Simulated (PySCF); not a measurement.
Computed IR spectrum (relative IR intensity) of a molecule C3H4O2. Geometry optimised at ωB97X-D3(BJ)/def2-SVP. The values are those of a single conformer. Calculation: ωB97X-D3(BJ)/def2-SVP in PySCF 2.14.0. Frequencies are harmonic and unscaled.

```csv
ν (cm⁻¹),relative intensity
527,5.2
788,8.8
903,2.6
967,23
1028,12
1065,5.8
1307,40
1411,11
1425,18
1504,14
1680,100
1780,57
3025,28
3162,64
3213,8.4
```

Q: Which structure fits?
(A) C1=COCO1
(B) O=C/C=C\O
(C) O=C1COC1
(D) C=C1OCO1

A: B, O=C/C=C\O
